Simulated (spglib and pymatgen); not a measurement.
Space group Pnma (No. 62); a = 17.5356 Å, b = 3.8998 Å, c = 3.9440 Å, α = β = γ = 90.00°

| atom | site | symmetry | x | y | z |
|---|---|---|---|---|---|
| Y | 4c | .m. | 0.1399 | 0.2500 | 0.7607 |
| As | 4c | .m. | 0.0017 | 0.2500 | 0.2908 |
| Se | 4c | .m. | 0.1873 | 0.7500 | 0.2580 |

The cell is strained by +2 % along [100]; perpendicular directions and fractional coordinates are kept.

Task: What space group results, and how do the sites split?

Result: Orthorhombic, point group mmm (order 8, from 8), Pearson symbol oP12. (No energy is implied.) Sites in one of the equivalent settings:

Space group Pnma (No. 62); a = 17.8863 Å, b = 3.8998 Å, c = 3.9440 Å, α = 90.00°, β = 90.00°, γ = 90.00°

| atom | site | symmetry | x | y | z |
|---|---|---|---|---|---|
| Y | 4c | .m. | 0.1399 | 0.2500 | 0.7607 |
| As | 4c | .m. | 0.0017 | 0.2500 | 0.2908 |
| Se | 4c | .m. | 0.1873 | 0.7500 | 0.2580 |

The structure is the DFT-relaxed one (GGA, GGA+U or r2SCAN) of Materials Project entry mp-1095603. Analysis: spglib and pymatgen, 0.01 Å.
